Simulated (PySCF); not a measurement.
Gas-phase reaction: InH₃ + C₃H₄ (propyne) + 2 H ⇌ In(CH₃)₃

Computed with PySCF and rigid-rotor harmonic-oscillator thermochemistry at 1 bar. † marks an energy on the PBE0/def2-TZVP geometry and frequencies; other levels use their own. MP2 freezes the core. Open shells (unrestricted): H (multiplicity 2); the rest are closed-shell singlets. B3LYP is the form with VWN-RPA correlation. In: scalar-relativistic def2 core potential, no spin-orbit coupling. InH₃: computed as isolated molecules; such fragments, hydroxides, amides, oligomers or adducts are transient or little studied in the gas. MP2 isn't extrapolated to the basis-set limit.

```tsv
level	ΔH°(298 K), kJ
B3LYP/def2-TZVP†	-719
HF/def2-TZVP†	-581
M06-2X/def2-TZVP†	-746
MP2/def2-SVP†	[?]
MP2/def2-TZVPP†	[?]
PBE/def2-SVP	[?]
PBE0/def2-SVP†	[?]
LDA/def2-TZVP†	-808
ωB97X-V/def2-TZVP†	-746
```

**Question.** What belongs in the gaps?

**Answer.** 
- MP2/def2-SVP†, ΔH°(298 K), kJ: -688
- MP2/def2-TZVPP†, ΔH°(298 K), kJ: -742
- PBE/def2-SVP, ΔH°(298 K), kJ: -716
- PBE0/def2-SVP†, ΔH°(298 K), kJ: -733
